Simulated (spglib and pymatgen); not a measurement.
```yaml
crystal:
  lattice:
    - [-3.90360, 3.90360, 6.81421]
    - [3.90360, -3.90360, 6.81421]
    - [3.90360, 3.90360, -6.81421]
  atoms:
    - { symbol: Dy, position: [0.00000, 0.00000, 0.00000] }
    - { symbol: Dy, position: [0.50000, 0.50000, 0.00000] }
    - { symbol: Dy, position: [0.79378, 0.29378, 0.80814] }
    - { symbol: Dy, position: [0.20622, 0.70622, 0.19186] }
    - { symbol: Dy, position: [0.29378, 0.48564, 0.50000] }
    - { symbol: Dy, position: [0.70622, 0.51436, 0.50000] }
    - { symbol: Dy, position: [0.48564, 0.98564, 0.19186] }
    - { symbol: Dy, position: [0.51436, 0.01436, 0.80814] }
    - { symbol: Dy, position: [0.98564, 0.79378, 0.50000] }
    - { symbol: Dy, position: [0.01436, 0.20622, 0.50000] }
    - { symbol: Bi, position: [0.25000, 0.25000, 0.00000] }
    - { symbol: Bi, position: [0.75000, 0.75000, 0.00000] }
    - { symbol: Pd, position: [0.13693, 0.63693, 0.77386] }
    - { symbol: Pd, position: [0.86307, 0.36307, 0.22614] }
    - { symbol: Pd, position: [0.63693, 0.86307, 0.50000] }
    - { symbol: Pd, position: [0.36307, 0.13693, 0.50000] }
```

**Question.** Give it as an XYZ file.

**Answer.** 
```xyz
16
Lattice="-3.9036 3.9036 6.8142 3.9036 -3.9036 6.8142 3.9036 3.9036 -6.8142" Properties=species:S:1:pos:R:3 pbc="T T T"
Dy     0.0000     0.0000     0.0000
Dy     0.0000     0.0000     6.8142
Dy     1.2029     5.1064     1.9040
Dy     2.7007    -1.2029     4.9102
Dy     2.7007     1.2029     1.9040
Dy     1.2029     2.7007     4.9102
Dy     2.7007    -1.2029     8.7182
Dy     1.2029     5.1064    -1.9040
Dy     1.2029     2.7007     8.7182
Dy     2.7007     1.2029    -1.9040
Bi     0.0000     0.0000     3.4071
Bi     0.0000     0.0000    10.2213
Pd     4.9726     1.0690     0.0000
Pd    -1.0690     2.8346     6.8142
Pd     2.8346     1.0690     6.8142
Pd     1.0690     2.8346     0.0000
```

Structure: Materials Project mp-1212882, relaxed with DFT. By spglib and pymatgen, symprec 0.01 Å.
